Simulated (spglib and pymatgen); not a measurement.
# NdAsO4: one structure

Here is the system:

```xyz
12
Lattice="-2.5629 2.5629 5.8083 2.5629 -2.5629 5.8083 2.5629 2.5629 -5.8083" Properties=species:S:1:pos:R:3 pbc="T T T"
Nd     0.0000     2.5629     2.9042
Nd     0.0000     0.0000     0.0000
As     2.5629     0.0000     2.9042
As     0.0000     0.0000     5.8083
O      3.8243     0.7021     2.0000
O     -0.7021     1.2614     4.9042
O      1.3015    -0.7021     2.0000
O      3.2649     1.3015    -0.9041
O      1.3015     1.8608     0.9041
O      3.2649    -1.2614     3.8083
O      1.2614     0.7021     6.7125
O      1.8608     1.2614     3.8083
```

Task: What is the symmetry of this crystal? Give space group, standard cell and sites.

Result: Tetragonal, point group 4/m, Pearson symbol tI24; the primitive cell holds 12 atoms. Sites, in one of the equivalent choices of origin:

Space group I4₁/a, origin choice 1 (No. 88); a = b = 5.1257 Å, c = 11.6167 Å, α = β = γ = 90.00°

```
atom  site  symmetry       x       y       z
----  ----  --------  ------  ------  ------
Nd      4a      -4..  0.0000  0.0000  0.0000
As      4b      -4..  0.0000  0.0000  0.5000
O      16f         1  0.2539  0.3630  0.0778
```

The structure is the DFT-relaxed one (GGA, GGA+U or r2SCAN) of Materials Project entry mp-1095216. (spglib and pymatgen; tolerance 0.01 Å.)
